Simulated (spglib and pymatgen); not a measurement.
Ti₄GaC₃ structure problem

```yaml
crystal:
  lattice:
    - [3.08321, 0.00000, 0.00000]
    - [-1.54160, 2.67014, 0.00000]
    - [0.00000, 0.00000, 23.19384]
  atoms:
    - { symbol: Ti, position: [0.00000, 0.00000, 0.84461] }
    - { symbol: Ti, position: [0.00000, 0.00000, 0.15539] }
    - { symbol: Ti, position: [0.00000, 0.00000, 0.34461] }
    - { symbol: Ti, position: [0.00000, 0.00000, 0.65539] }
    - { symbol: Ti, position: [0.66667, 0.33333, 0.94831] }
    - { symbol: Ti, position: [0.33333, 0.66667, 0.05169] }
    - { symbol: Ti, position: [0.33333, 0.66667, 0.44831] }
    - { symbol: Ti, position: [0.66667, 0.33333, 0.55169] }
    - { symbol: Ga, position: [0.66667, 0.33333, 0.75000] }
    - { symbol: Ga, position: [0.33333, 0.66667, 0.25000] }
    - { symbol: C, position: [0.00000, 0.00000, 0.00000] }
    - { symbol: C, position: [0.00000, 0.00000, 0.50000] }
    - { symbol: C, position: [0.33333, 0.66667, 0.89025] }
    - { symbol: C, position: [0.66667, 0.33333, 0.10975] }
    - { symbol: C, position: [0.66667, 0.33333, 0.39025] }
    - { symbol: C, position: [0.33333, 0.66667, 0.60975] }
```

Give the reciprocal lattice vectors (with 2π) and the volume of the Brillouin zone.

rows in 1/Å:
```
2.0379  1.1766  0.0000
0.0000  2.3531  0.0000
0.0000  0.0000  0.2709
```

Zone volume 1.299 Å⁻³.

Reduce the Γ-centred 12×12×2 Monkhorst–Pack mesh by symmetry and time reversal: how many points are left?

38 of 288.

Coordinates from mp-1217125 of the Materials Project (computed, not measured). Worked out with spglib and pymatgen to 0.01 Å.
